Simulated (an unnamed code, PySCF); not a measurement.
Process, species as SMILES: Cl[Si](Br)(Br)Br [tribromo(chloro)silane] → Br[Si](Br)Br + Cl atom (the Cl-Si bond at the site shown breaks; other sites are not compared here)
Each molecule is optimised on its own at B3LYP-D3(BJ)/def2-TZVP (unnamed code). Frequencies are from the unnamed code or PySCF.

Quantity: bond dissociation energy (0 K, with B3LYP-D3(BJ) harmonic zero-point energies), in kJ/mol. Valence correlation only, unless marked. UHF or UKS for open shells. Spin-orbit coupling is left out. The frozen core is the preceding noble-gas configuration, with the filled d and f shells of earlier blocks. No relativistic terms. CBS marks a two-point X^-3 extrapolation of the correlation energy; Hartree-Fock from the larger set.

| level | program | bond dissociation energy (kJ/mol) |
|---|---|---|
| SVWN5/def2-TZVPD | unnamed code | (withheld) |
| r2SCAN-D3(BJ)/def2-TZVPD | unnamed code + dftd3 | (withheld) |
| PBE0-D4/def2-TZVP | unnamed code + dftd4 | (withheld) |
| PBE0/def2-QZVPP | unnamed code | (withheld) |
| HSE06-D4/def2-TZVPD | unnamed code + dftd4 | 430.0 |
| B2PLYP-D4/def2-TZVPD | unnamed code + dftd4 | 425.4 |
| PBE-QIDH/def2-TZVPD | unnamed code | 441.0 |
| SCS-MP2/STO-3G | unnamed code | 361.7 |
| SCS-MP2/def2-SVP | unnamed code | 408.2 |
| SCS-MP2/def2-TZVPP | unnamed code | 441.0 |
| CCSD/def2-QZVPP | unnamed code | 427.6 |
| CCSD(T)/CBS(def2-TZVPPD,def2-QZVPPD) | unnamed code | 446.5 |

Task: Fill in the missing entries.

Result: 
- SVWN5/def2-TZVPD, bond dissociation energy (kJ/mol): 484.7
- r2SCAN-D3(BJ)/def2-TZVPD, bond dissociation energy (kJ/mol): 426.9
- PBE0-D4/def2-TZVP, bond dissociation energy (kJ/mol): 430.5
- PBE0/def2-QZVPP, bond dissociation energy (kJ/mol): 421.7
